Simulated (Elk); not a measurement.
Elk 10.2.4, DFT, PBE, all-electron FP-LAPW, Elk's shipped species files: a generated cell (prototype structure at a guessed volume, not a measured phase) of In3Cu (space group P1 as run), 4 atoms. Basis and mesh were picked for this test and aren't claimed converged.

- cell: 5.66, 5.66, 5.66 Å; 135.5, 135.5, 64.8°
- task: ground state
- xctype: 20
- swidth: 0.004 Hartree
- k mesh (ngridk): 6×6×8
- maxscl: 100
- rgkmax: 7 (default)
- empty states an atom (nempty): 4 (default)
- epspot (Hartree): 1e-06 (default)
- epsengy (Hartree): 0.0001 (default)
- k-points after symmetry: 288
- largest matrix size: 284
- valence states: 53

Settings of this run: mixtype = 3, mixsdb = 5, broydpm = [0.05, 0.15], tefvit = false; 4 threads, 1 BLAS thread.

```
loop  total energy (Hartree)  RMS change in potential
----  ----------------------  -----------------------
1             -19296.5713602                        -
2             -19296.7876451             0.3718476855
3             -19298.8179152             0.3205480969
4             -19299.4618324             0.3061491583
5             -19300.4642789             0.2866644075
6             -19302.7358132             0.2435189238
7             -19311.4561159         0.7535902904E-01
8             -19312.3180448         0.4969795258E-01
9             -19310.5016076         0.5140455733E-01
10            -19308.1041091         0.3041384714E-01
11            -19305.1532986         0.2264951218E-01
12            -19305.4100868         0.2898953357E-02
13            -19305.4294939         0.1249426997E-02
14            -19305.3920580         0.1079154155E-02
…                          …                        …
19            -19305.1027989         0.7627598976E-04
20            -19305.1031464         0.7445113630E-04
21            -19305.1038964         0.7151568752E-04
22            -19305.1062056         0.6108814790E-04
23            -19305.1050920         0.4105773855E-04
24            -19305.0991428         0.2592157201E-04
25            -19305.0977656         0.2306430362E-04
26            -19305.0952361         0.1578744988E-04
…                          …                        …
30            -19305.0925206         0.7139510920E-05
31            -19305.0926279         0.7220843888E-05
32            -19305.0924369         0.7381731779E-05
33            -19305.0926426         0.5223105041E-05
34            -19305.0925344         0.2846356678E-05
35            -19305.0924978         0.1423252632E-05
36            -19305.0925085         0.8316255664E-06
37            -19305.0924882                        -
```

It converged after 37 self-consistent loops.

**Question.** Which change of one setting makes this cycle converge in far fewer steps?

**Answer.** Several could match; the one computed here: broydpm = [0.7, 0.15] (17 self-consistent loops) or broydpm = [0.4, 0.5] (17 self-consistent loops) or broydpm = [0.4, 0.15] (default) (18 self-consistent loops) or broydpm = [0.4, 0.01] (18 self-consistent loops), all else kept. The other changes of this size gave: broydpm = [0.2, 0.15] (22); broydpm = [0.1, 0.15] (26). The first change moves the result by: energy 0.46 meV/atom. Counts are of single runs.
